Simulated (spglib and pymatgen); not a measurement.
Film: Nd2ZnSb4, P-4m2 (No. 115), a = b = 4.3772 Å, c = 10.1374 Å, α = β = γ = 90.00°.

Substrate: TiO2, P4₂/mnm (No. 136), a = b = 4.5998 Å, c = 2.9592 Å, α = β = γ = 90.00°; face (110).

### Question
Find a small coincidence cell for low-index faces of Nd2ZnSb4 on TiO2 (110), and its misfit.

### Answer
This is not unique; one that fits is lattice matching after Zur and McGill, cells up to 250 Å², about 3 % in length and 1 % in angle, strain as put on the film; geometry alone, chemistry at the interface ignored.

```json
[
 {"film face": "(001)", "film meshes": "6", "substrate meshes": "6", "area (Å²)": "115.5", "side 1 (Å)": "8.88", "side 2 (Å)": "13.01", "angle (°)": "90.0", "strain 1 (%)": "+1.4", "strain 2 (%)": "-0.9"},
 {"film face": "(100)", "film meshes": "3", "substrate meshes": "7", "area (Å²)": "134.8", "side 1 (Å)": "11.01", "side 2 (Å)": "13.34", "angle (°)": "66.6", "strain 1 (%)": "-0.3", "strain 2 (%)": "+1.6"},
 {"film face": "(110)", "film meshes": "none", "substrate meshes": "–", "area (Å²)": "–", "side 1 (Å)": "–", "side 2 (Å)": "–", "angle (°)": "–", "strain 1 (%)": "–", "strain 2 (%)": "–"},
 {"film face": "(101)", "film meshes": "none", "substrate meshes": "–", "area (Å²)": "–", "side 1 (Å)": "–", "side 2 (Å)": "–", "angle (°)": "–", "strain 1 (%)": "–", "strain 2 (%)": "–"}
]
```

TiO2: The structure is the DFT-relaxed one (GGA, GGA+U or r2SCAN) of Materials Project entry mp-2657.

Structure: Materials Project mp-1220245, relaxed with DFT. Analysis: spglib and pymatgen, 0.01 Å.
